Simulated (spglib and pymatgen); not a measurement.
```cif
data_Ni6Ti6
_chemical_formula_sum 'Ti6 Ni6'
_space_group_name_H-M_alt 'P-1'
_space_group_IT_number 2
_space_group_name_Hall '-P 1'
_cell_length_a 2.73985
_cell_length_b 4.69040
_cell_length_c 12.79302
_cell_angle_alpha 89.994
_cell_angle_beta 89.905
_cell_angle_gamma 85.039
loop_
_space_group_symop_operation_xyz
  'x, y, z'
  '-x, -y, -z'
loop_
_atom_site_label
_atom_site_type_symbol
_atom_site_symmetry_multiplicity
_atom_site_Wyckoff_symbol
_atom_site_fract_x
_atom_site_fract_y
_atom_site_fract_z
_atom_site_occupancy
Ti1 Ti 2 i 0.42214 0.79727 0.08242 1
Ti2 Ti 2 i 0.52098 0.22423 0.25118 1
Ti3 Ti 2 i 0.59374 0.19490 0.58509 1
Ni1 Ni 2 i 0.99278 0.32716 0.08483 1
Ni2 Ni 2 i 0.01157 0.66606 0.58230 1
Ni3 Ni 2 i 0.05377 0.31066 0.75240 1
```

**Question.** Decompose the zone-centre vibrations into irreducible representations and say which are IR or Raman active.

**Answer.** Point group -1, 12 atoms in the primitive cell, 36 modes. Γ = 18Ag + 18Au. Acoustic: 3Au. IR active: 15Au. Raman active: 18Ag. Silent: none. (Labels as in phonopy's character tables, standard setting.)

**Question.** Can this crystal be polar, piezoelectric or chiral, and how many independent tensor components has it?

**Answer.** 
```
Property                                                                                                                                            Result
------------------------  --------------------------------------------------------------------------------------------------------------------------------
Point group                                                                                                                                             -1
Centre of inversion                                                                                                                                    yes
Chiral (Sohncke) group                                                                                                                                  no
Spontaneous polarisation                                                                                                                         forbidden
Dielectric tensor                                                                                     6 independent; non-zero ε11, ε22, ε33, ε23, ε13, ε12
Piezoelectric tensor                                                                                                                              all zero
Elastic tensor            21 independent; non-zero C11, C12, C13, C14, C15, C16, C22, C23, C24, C25, C26, C33, C34, C35, C36, C44, C45, C46, C55, C56, C66
```

(Cartesian frame: a along x, b in the xy plane; Voigt indices.)

Coordinates from mp-640189 of the Materials Project (computed, not measured). By spglib and pymatgen, symprec 0.01 Å.
